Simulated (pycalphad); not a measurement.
Source of the numbers: pycalphad with the COST 507 light-alloy database (1999); pressure 1 atm. The data set is of 1999 and partly superseded. Amounts are mole fractions of atoms.

Q: Give the equilibrium state of Al-11.7Mg-7.4Cu (at.%) at 452 °C.

A: fcc, fraction 0.722, with 6.6 Mg, 0.64 Cu at.%; SPHASE, fraction 0.278, with 25.0 Mg, 25.0 Cu at.%.

Q: Give the equilibrium state of Al-11.7Mg-7.4Cu (at.%) at 327 °C.

A: fcc, fraction 0.676, with 4.3 Mg, 0.10 Cu at.%; SPHASE, fraction 0.275, with 25.0 Mg, 25.0 Cu at.%; TAU, fraction 0.049, with 39.2 Mg, 9.2 Cu at.%.

Database names, with the compositions (at.%) that they take in these runs: SPHASE: Al 50 Mg 25 Cu 25; TAU: Al 49-52 Mg 39 Cu 9-11.
